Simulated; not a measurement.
Input for the program: U-CCSD(T)/def2-SVP on NaH, a point of a bond scan (R = 6.022 Å).

Input for the program:
```yaml
crystal:
  periodic: [false, false, false]
  atoms:
    - {symbol: Na, position_ang: [-0.00000000, -0.00000000, -0.15682912]}
    - {symbol: H, position_ang: [0.00000000, 0.00000000, 5.86540902]}
basis:
  gaussian:
    orbitals: def2-SVP
correlation: {method: ccsd_t, electrons: outside_noble_gas}
scf: {omitted_lower_state_checks: [cluster_reference]}
magnetization: {spin_polarized: true, initial_magnetization: 0}
```

### Question
What total energy does the run end on?

### Answer
-162.2920 hartree (reference determinant -162.2919, T1 diagnostic 0.012). Its determinant has ⟨S²⟩ = 1.00, a mixture of spin states.
